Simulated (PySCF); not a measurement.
Gas-phase reaction: SiF₄ + 2 Si + SiH₄ = 4 SiHF

Energies from PySCF (xtb for GFN2), thermal terms from the rigid-rotor harmonic-oscillator model, ideal gas at 1 bar. † marks an energy on the PBE0/def2-TZVP geometry and frequencies; other levels use their own. 6-31G* has spherical d functions here. Open shells (unrestricted): Si (multiplicity 3, electronic degeneracy 9); the rest are closed-shell singlets. GFN2 has no spin-polarisation term. Spin-orbit splitting is ignored; it lowers the true energy and changes the entropy of Si. B3LYP is the form with VWN-RPA correlation. SiHF: computed as isolated molecules; such fragments, hydroxides, amides, oligomers or adducts are transient or little studied in the gas. The harmonic model lacks anharmonicity and excited electronic states, which grow with temperature; levels with a mode under 35 cm⁻¹ are left out.

ΔH° and ΔS° at 298 K: B3LYP/6-31G* 61 kJ, 130 J/K; BLYP/def2-TZVP† -17 kJ, 130 J/K; GFN2-xTB -241 kJ, 118 J/K.

Question: With the heat capacities included, give log10 K (1 bar) at 600, 800, 1600, 1800, 2500 K from B3LYP/6-31G*, BLYP/def2-TZVP†, GFN2-xTB.

Answer: 
```tsv
T (K)	B3LYP/6-31G*	BLYP/def2-TZVP†	GFN2-xTB
600	1.4	8.2	27.0
800	2.6	7.7	21.6
1600	4.2	6.8	13.3
1800	4.3	6.6	12.4
2500	4.6	6.2	10.1
```
